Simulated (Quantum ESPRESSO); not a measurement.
Field gradients of CsHgF3 from PBE PAW (JTH datasets; density from pw.x of a modified build of Quantum ESPRESSO, gradients reconstructed from it by a script). The input of pw.x:

```
&CONTROL
  calculation = 'scf'
  prefix = 'x'
  pseudo_dir = './pseudo'
  outdir = './out'
  tprnfor = .true.
/
&SYSTEM
  ibrav = 0
  nat = 5
  ntyp = 3
  ecutwfc = 45
  ecutrho = 180
  occupations = 'fixed'
  nbnd = 25
/
&ELECTRONS
  conv_thr = 1e-11
/
ATOMIC_SPECIES
Cs 132.905 Cs.GGA_PBE-JTH.UPF
Hg 200.592 Hg.GGA_PBE-JTH.UPF
F 18.998 F.GGA_PBE-JTH.UPF
CELL_PARAMETERS angstrom
    4.641404500000     0.000000000000     0.000000000000
    0.000000000000     4.641404500000     0.000000000000
    0.000000000000     0.000000000000     4.503541000000
ATOMIC_POSITIONS crystal
Cs     0.000000000000     0.000000000000     0.000000000000
Hg     0.500000000000     0.500000000000     0.500000000000
F      0.000000000000     0.500000000000     0.500000000000
F      0.500000000000     0.000000000000     0.500000000000
F      0.500000000000     0.500000000000     0.000000000000
K_POINTS automatic
5 5 5 0 0 0
```
The cell was made here from a computed Materials Project entry: strained by -2 % along the cube axis and by +1 % across it, atoms relaxed (PBE without dispersion, pw.x of Quantum ESPRESSO, symmetry kept). The parent is CsHgF3 in Pm-3m; whether this form has been observed was not checked. Stability against distortions was not tested.

Vzz is the sum of three terms, each taken along its main axis: the smooth valence density, the ions (nucleus and frozen core) with the augmentation charges of all other spheres, and the all-electron minus smooth density in the atom's own sphere. The split hangs on the datasets.  Cores are frozen. Against all-electron runs on small test molecules, this scheme's |Vzz| missed by −6 to +4 % (−29 % in KF) on F. Cs, Hg had no test against all-electron runs. Spin–orbit coupling is left out, a limit on Cs, Hg.

```
site             smooth valence density  ions and other spheres  own sphere  Vzz (a.u.)
---------------  ----------------------  ----------------------  ----------  ----------
Cs (atom 1)                       0.001                  -0.001         [?]         [?]
Hg (atom 2)                      -0.007                   0.030         [?]         [?]
F1 (atoms 3, 4)                  -0.071                   0.298         [?]         [?]
F2 (atom 5)                      -0.082                   0.337         [?]         [?]
```

### Question
Complete the blanks.

### Answer

- Cs (atom 1), own sphere: -0.038
- Cs (atom 1), Vzz (a.u.): -0.038
- Hg (atom 2), own sphere: -0.566
- Hg (atom 2), Vzz (a.u.): -0.544
- F1 (atoms 3, 4), own sphere: 1.079
- F1 (atoms 3, 4), Vzz (a.u.): 1.306
- F2 (atom 5), own sphere: 1.209
- F2 (atom 5), Vzz (a.u.): 1.464
